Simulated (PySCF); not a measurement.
All values below come from PySCF 2.14.0 with PBE-D3(BJ)/def2-TZVP // TPSSh-D3(BJ)/def2-TZVP. Gas-phase values, no solvent. One relaxed conformer stands for a flexible species; it need not be the lowest. Excitations are Tamm–Dancoff values on a coarser integration grid. The basis has no diffuse functions, so Rydberg states are missing or too high.

Reference species (SMILES): `C=[OH+]` (charge +1, multiplicity 1).

```
Property                                        Value
-------------------------------------------  --------
S1–T1 gap (TDA)                               0.85 eV
brightest of the four lowest singlets (TDA)  10.94 eV
S1 oscillator strength                          0.001
```

After one change: the S1–T1 gap (TDA) rises by 1.32 eV; the brightest of the four lowest singlets (TDA) falls by 4.50 eV; the S1 oscillator strength hardly moves.

Q: What was changed between the two runs? The new species is one of these.
A) `[H]/[O+]=C\O` (H–O–C–O torsion 0°)
B) `[H]/[O+]=C\CC` (C–C–C–O torsion 110°)
C) `[H]/[O+]=C/C=C` (C–C–C–O torsion 180°)
D) `[H]/[O+]=C/O[SiH3]` (O–C–O–Si torsion 0°)

A: C, `[H]/[O+]=C/C=C` (C–C–C–O torsion 180°)
